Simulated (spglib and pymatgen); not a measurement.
SrGe3Pd structure problem

```
CELL_PARAMETERS angstrom
     -2.24079     2.24079     5.14480
      2.24079    -2.24079     5.14480
      2.24079     2.24079    -5.14480
ATOMIC_POSITIONS crystal
  Sr 0.99859 0.99859 0.00000
  Ge 0.39970 0.39970 0.00000
  Ge 0.75315 0.25315 0.50000
  Ge 0.25315 0.75315 0.50000
  Pd 0.64310 0.64310 0.00000
```

Question: Give the reciprocal lattice vectors (with 2π) and the volume of the Brillouin zone.

Answer: rows in 1/Å:
```
0.0000  1.4020  0.6106
1.4020  0.0000  0.6106
1.4020  1.4020  0.0000
```

Zone volume 2.401 Å⁻³.

Question: Reduce the Γ-centred 7×7×7 Monkhorst–Pack mesh by symmetry and time reversal: how many points are left?

Answer: 40 of 343.

Question: Give a standard band path and its points in this reciprocal basis.

Answer: Several could match; the one computed here: the path of Hinuma et al. (seekpath, lattice type tI2): Γ–X, X–P, P–N, N–Γ, Γ–M, M–S, S_0–Γ, X–R, G–M.

```json
[
 {"point": "Γ", "k1": "0.0000", "k2": "0.0000", "k3": "0.0000"},
 {"point": "X", "k1": "0.0000", "k2": "0.0000", "k3": "0.5000"},
 {"point": "P", "k1": "0.2500", "k2": "0.2500", "k3": "0.2500"},
 {"point": "N", "k1": "0.0000", "k2": "0.5000", "k3": "0.0000"},
 {"point": "M", "k1": "0.5000", "k2": "0.5000", "k3": "-0.5000"},
 {"point": "S", "k1": "0.2974", "k2": "0.7026", "k3": "-0.2974"},
 {"point": "S_0", "k1": "-0.2974", "k2": "0.2974", "k3": "0.2974"},
 {"point": "R", "k1": "-0.0949", "k2": "0.0949", "k3": "0.5000"},
 {"point": "G", "k1": "0.5000", "k2": "0.5000", "k3": "-0.0949"}
]
```

Coordinates from mp-978987 of the Materials Project (computed, not measured). Analysis: spglib and pymatgen, 0.01 Å.
